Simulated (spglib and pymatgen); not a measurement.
```cif
data_Ga2Ni6
_chemical_formula_sum 'Ga2 Ni6'
_space_group_name_H-M_alt 'P63/mmc'
_space_group_IT_number 194
_space_group_name_Hall '-P 6c 2c'
_cell_length_a 5.02262
_cell_length_b 5.02262
_cell_length_c 4.06191
_cell_angle_alpha 90.000
_cell_angle_beta 90.000
_cell_angle_gamma 120.000
loop_
_atom_site_label
_atom_site_type_symbol
_atom_site_symmetry_multiplicity
_atom_site_Wyckoff_symbol
_atom_site_fract_x
_atom_site_fract_y
_atom_site_fract_z
_atom_site_occupancy
Ga1 Ga 2 d 0.66667 0.33333 0.25000 1
Ni1 Ni 6 h 0.16417 0.32833 0.25000 1
```

Task: Describe the stacking of atomic layers parallel to (101) and the surface mesh of an ideal cut.

Result: Surface mesh 5.023 Å × 6.460 Å, angle 112.9°, area 29.89 Å². The stacking repeats (up to a lateral shift) every 2.969 Å. Layers (atoms within 0.1 Å grouped), per mesh:

```json
[
 {"layer": "1", "height (Å)": "0.00", "atoms": "Ni2", "gap to next (Å)": "0.51"},
 {"layer": "2", "height (Å)": "0.51", "atoms": "Ni2", "gap to next (Å)": "0.99"},
 {"layer": "3", "height (Å)": "1.50", "atoms": "Ga Ni", "gap to next (Å)": "0.48"},
 {"layer": "4", "height (Å)": "1.98", "atoms": "Ni Ga", "gap to next (Å)": "0.99"}
]
```

The structure is the DFT-relaxed one (GGA, GGA+U or r2SCAN) of Materials Project entry mp-1184058. By spglib and pymatgen, symprec 0.01 Å.
